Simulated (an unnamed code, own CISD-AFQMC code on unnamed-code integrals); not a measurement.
H2Si2, SMILES `[Si]=[SiH2]` (excited triplet) (charge 0, multiplicity 3). This triplet is an excited state, 0.44 eV above the relaxed singlet at the level composite: frozen-core CCSD(T) with HF/cc-pVQZ and the correlation energy extrapolated as X^-3 from cc-pVTZ and cc-pVQZ, plus phaseless AFQMC minus CCSD(T) in cc-pVTZ // B3LYP-D3(BJ)/def2-TZVP (unnamed code).

Cartesian coordinates (Å):
SMILES: [Si]=[SiH2]
```xyz
4

Si     2.1614    -0.0532     0.0115
Si    -0.1217     0.0030    -0.0006
H     -1.0490    -1.1646    -0.0053
H     -0.9906     1.2148    -0.0056
```
Charge 0, spin multiplicity 3.

Frozen-core correlation energies in cc-pVDZ at a geometry from B3LYP-D3(BJ)/def2-TZVP, on an HF energy of -578.93268 Ha (<S^2> = 2.03). Wave-function levels are from the unnamed code, the walk from an own CISD-AFQMC code on the unnamed code integrals (time step 0.005/Ha, trial state from CCSD amplitudes, largest double 0.05).

```tsv
level	correlation energy (mHa)
MP2	-148.2
CCSD	-187.6
CCSD(T)	-193.8
CCSDT(Q)	-195.7
```

Q: What correlation energy does phaseless AFQMC give, and where does it lie among these levels?

A: -195.1 ± 0.2 mHa (one standard error). AFQMC minus each level: MP2 -46.9 mHa, CCSD -7.6 mHa, CCSD(T) -1.3 mHa, CCSDT(Q) +0.5 mHa.
